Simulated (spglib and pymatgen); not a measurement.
Space group F-43m (No. 216); a = 14.054 Å, b = 14.054 Å, c = 14.054 Å, α = 90.00°, β = 90.00°, γ = 90.00°

```tsv
atom	site	symmetry	x	y	z
Pr	16e	.3m	0.3444	0.3444	0.3444
Pr	24g	2.mm	0.2500	0.2500	0.5609
Pr	24f	2.mm	0.0000	0.0000	0.1877
Mg	16e	.3m	0.5782	0.5782	0.5782
Co	16e	.3m	0.1405	0.1406	0.1406
```

Question: What layers does a cut along (001) meet, and what is the surface unit cell?

Answer: Surface mesh 9.938 Å × 9.938 Å, angle 90.0°, area 98.76 Å². The stacking repeats (up to a lateral shift) every 7.027 Å. Layers (atoms within 0.1 Å grouped), per mesh:

```tsv
layer	height (Å)	atoms	gap to next (Å)
1	0.00	Mg2	0.24
2	0.24	Pr	0.86
3	1.10	Pr4	0.86
4	1.95	Pr	0.24
5	2.20	Mg2	0.88
6	3.07	Co2	0.21
7	3.29	Pr2	0.45
8	3.74	Pr	0.87
9	4.61	Pr4	0.87
10	5.49	Pr	0.45
11	5.94	Pr2	0.21
12	6.15	Co2	0.88
```

Structure: Materials Project mp-645130, relaxed with DFT. Worked out with spglib and pymatgen to 0.01 Å.
